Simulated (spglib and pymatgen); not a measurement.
SmSeClO3 in Pnma

Space group Pnma (No. 62); a = 7.4072 Å, b = 7.1849 Å, c = 9.0550 Å, α = 90.00°, β = 90.00°, γ = 90.00°

| atom | site | symmetry | x | y | z |
|---|---|---|---|---|---|
| Sm | 4c | .m. | 0.1097 | 0.2500 | 0.4608 |
| Se | 4c | .m. | 0.2118 | 0.2500 | 0.8687 |
| Cl | 4c | .m. | 0.4492 | 0.2500 | 0.3202 |
| O | 8d | 1 | 0.1431 | 0.5749 | 0.4328 |
| O | 4c | .m. | 0.2471 | 0.7500 | 0.1839 |

All O atoms are moved by 0.15 Å along [001], the rest is kept.

Which space group has the crystal after this change?

Orthorhombic, point group mm2 (order 4, from 8), Pearson symbol oP24. (No energy is implied.) Sites in one of the equivalent settings:

Space group Pmn2₁ (No. 31); a = 7.1849 Å, b = 7.4072 Å, c = 9.0550 Å, α = 90.00°, β = 90.00°, γ = 90.00°

```csv
atom,site,symmetry,x,y,z
Sm,2a,m..,0.0000,0.3597,0.0392
Sm,2a,m..,0.0000,0.8597,0.4608
Se,2a,m..,0.5000,0.0382,0.3687
Se,2a,m..,0.0000,0.4618,0.6313
Cl,2a,m..,0.0000,0.1992,0.3202
Cl,2a,m..,0.0000,0.6992,0.1798
O,4b,1,0.1751,0.1069,0.9162
O,4b,1,0.3249,0.3931,0.0507
O,2a,m..,0.0000,0.0029,0.6674
O,2a,m..,0.5000,0.4971,0.2995
```

Structure: Materials Project mp-554063, relaxed with DFT. Analysis: spglib and pymatgen, 0.01 Å.
